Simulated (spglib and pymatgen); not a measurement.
Space group P-3m1 (No. 164); a = 4.090 Å, b = 4.090 Å, c = 7.609 Å, α = 90.00°, β = 90.00°, γ = 120.00°

```tsv
atom	site	symmetry	x	y	z
Tm	1a	-3m.	0.0000	0.0000	0.0000
I	2d	3m.	0.3333	0.6667	0.2492
```

In a 2×2×2 supercell of the conventional cell, repeated periodically, the Tm atom at (0.0000, 0.0000, 0.0000) of the first cell is replaced by Sc; no atom relaxes.

Which space group has the crystal after this change?

Trigonal, point group -3m (order 12, from 12), Pearson symbol hP24. Geometry alone; nothing is said of energy. Sites in one of the equivalent settings:

Space group P-3m1 (No. 164); a = b = 8.180 Å, c = 15.219 Å, α = β = 90.00°, γ = 120.00°

```json
[
 {"atom": "Sc", "site": "1a", "symmetry": "-3m.", "x": "0.0000", "y": "0.0000", "z": "0.0000"},
 {"atom": "Tm", "site": "1b", "symmetry": "-3m.", "x": "0.0000", "y": "0.0000", "z": "0.5000"},
 {"atom": "Tm", "site": "3e", "symmetry": ".2/m.", "x": "0.0000", "y": "0.5000", "z": "0.0000"},
 {"atom": "Tm", "site": "3f", "symmetry": ".2/m.", "x": "0.5000", "y": "0.5000", "z": "0.5000"},
 {"atom": "I", "site": "6i", "symmetry": ".m.", "x": "0.3333", "y": "0.1667", "z": "0.3754"},
 {"atom": "I", "site": "6i", "symmetry": ".m.", "x": "0.1667", "y": "0.3333", "z": "0.1246"},
 {"atom": "I", "site": "2d", "symmetry": "3m.", "x": "0.3333", "y": "0.6667", "z": "0.3754"},
 {"atom": "I", "site": "2d", "symmetry": "3m.", "x": "0.6667", "y": "0.3333", "z": "0.1246"}
]
```

The structure is the DFT-relaxed one (GGA, GGA+U or r2SCAN) of Materials Project entry mp-29671. By spglib and pymatgen, symprec 0.01 Å.
